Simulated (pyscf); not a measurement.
Thermochemistry of product channels of F–C(F)(O–Si(F)(F)–F)–Si(F)(F)–F (SMILES FC(F)(O[Si](F)(F)F)[Si](F)(F)F) + HF (SMILES F) on the singlet surface, in eV, from ωB97M-D3(BJ)/def2-TZVP energies (ideal gas, 1 atm, RRHO with modes under 100 cm⁻¹ raised to 100, one conformer, R ln 2 for chiral ones without a mode under 150 cm⁻¹). PySCF, gas phase, ωB97X-D3(BJ)/def2-SVP geometries.

```csv
products,ΔE,ΔH(298 K),ΔG(900 K),ΔG(1200 K)
F–Si(F)(F)–F (SMILES F[Si](F)(F)F) + F–CH(F)–O–Si(F)(F)–F (SMILES FC(F)O[Si](F)(F)F),-2.02,-1.94,-2.02,-2.01
HO–C(F)(F)–Si(F)(F)–F (SMILES OC(F)(F)[Si](F)(F)F) + F–Si(F)(F)–F (SMILES F[Si](F)(F)F),-0.62,-0.59,-0.74,-0.77
```

These are energies of the channels, which say nothing of barriers.
